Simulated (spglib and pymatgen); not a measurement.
# CaAsH5O6: a form to analyse

CaAsH5O6: monoclinic, a = 6.7076 Å, b = 15.4369 Å, c = 6.0683 Å, α = 90.00°, β = 121.00°, γ = 90.00°.

Question: Give the spacings of the planes (233) and (323) and the angle between them.

Answer: d(233) = 1.197 Å, d(323) = 1.036 Å, angle between normals 8.5°; both lie in the zone [3 3 -5].

Question: Compute d for (3 -1 2) and (322) and their interplanar angle.

Answer: d(3 -1 2) = 1.259 Å, d(322) = 1.246 Å, angle between normals 14.0°; both lie in the zone [-2 0 3].

Question: Compute d for (321) and (101) and their interplanar angle.

Answer: d(321) = 1.526 Å, d(101) = 3.136 Å, angle between normals 19.8°; both lie in the zone [1 -1 -1].

Coordinates from mp-24120 of the Materials Project (computed, not measured). Worked out with spglib and pymatgen to 0.01 Å.
